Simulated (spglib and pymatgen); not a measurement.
Space group I4/mmm (No. 139); a = b = 4.3277 Å, c = 10.6272 Å, α = β = γ = 90.00°

```
atom  site  symmetry       x       y       z
----  ----  --------  ------  ------  ------
Ca      2a     4/mmm  0.0000  0.0000  0.0000
Ga      4d      -4m2  0.0000  0.5000  0.2500
Ga      4e       4mm  0.0000  0.0000  0.3847
```

Task: How many optical modes are there at Γ, of which symmetry, and which show in IR and Raman spectra?

Result: Point group 4/mmm, 5 atoms in the primitive cell, 15 modes. Γ = A1g + B1g + 2Eg + 3A2u + 3Eu. Acoustic: A2u + Eu. IR active: 2A2u + 2Eu. Raman active: A1g + B1g + 2Eg. Silent: none. (Labels as in phonopy's character tables, standard setting.)

The structure is the DFT-relaxed one (GGA, GGA+U or r2SCAN) of Materials Project entry mp-1976. By spglib and pymatgen, symprec 0.01 Å.
